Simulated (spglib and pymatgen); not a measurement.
# LiEu₂CI₃N₂: a form to analyse

Space group Fd-3m, origin choice 1 (No. 227); a = b = c = 15.274 Å, α = β = γ = 90.00°

```csv
atom,site,symmetry,x,y,z
Li,16d,.-3m,0.6250,0.6250,0.6250
Eu,32e,.3m,0.3418,0.3418,0.3418
C,16c,.-3m,0.1250,0.1250,0.1250
I,48f,2.mm,0.0000,0.0000,0.3003
N,32e,.3m,0.0781,0.0781,0.0781
```

Primitive lattice vectors (Å):
```
0.0000  7.6371  7.6371
7.6371  0.0000  7.6371
7.6371  7.6371  0.0000
```

Task: Give the reciprocal lattice vectors (with 2π) and the volume of the Brillouin zone.

Result: rows in 1/Å:
```
-0.4114   0.4114   0.4114
 0.4114  -0.4114   0.4114
 0.4114   0.4114  -0.4114
```

Zone volume 0.2784 Å⁻³.

Task: Reduce the Γ-centred 3×3×3 Monkhorst–Pack mesh by symmetry and time reversal: how many points are left?

Result: 4 of 27.

The structure is the DFT-relaxed one (GGA, GGA+U or r2SCAN) of Materials Project entry mp-1200887. By spglib and pymatgen, symprec 0.01 Å.
